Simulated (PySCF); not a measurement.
Gas-phase reaction: 4 C4H10 (n-butane) ⇌ 4 CH4 + 3 C4H8 (isobutene)

Computed with PySCF (xtb for GFN2) and rigid-rotor harmonic-oscillator thermochemistry at 1 bar. Table values come from the NASA 1993 polynomials. † marks an energy on the PBE0/def2-TZVP geometry and frequencies; other levels use their own. MP2 and CCSD(T) freeze the core. 6-31G* has spherical d functions here. All species are closed-shell singlets. B3LYP is the form with VWN-RPA correlation. MP2 isn't extrapolated to the basis-set limit. CCSD(T) isn't extrapolated to the basis-set limit.

| level | ΔH°(298 K), kJ |
|---|---|
| table | 153.5 |
| B3LYP/6-31G* | 158.3 |
| B3LYP/def2-TZVP† | 104.6 |
| CCSD(T)/def2-SVP† | ___ |
| GFN2-xTB | 265.1 |
| HF/def2-TZVP† | 114.3 |
| M06-2X/def2-TZVP† | 171.6 |
| MP2/def2-SVP† | ___ |
| PBE/def2-TZVP† | ___ |
| LDA/def2-TZVP† | ___ |

Question: Fill in the missing entries.

Answer: 
- CCSD(T)/def2-SVP†, ΔH°(298 K), kJ: 190.6
- MP2/def2-SVP†, ΔH°(298 K), kJ: 211.4
- PBE/def2-TZVP†, ΔH°(298 K), kJ: 148.5
- LDA/def2-TZVP†, ΔH°(298 K), kJ: 260.1
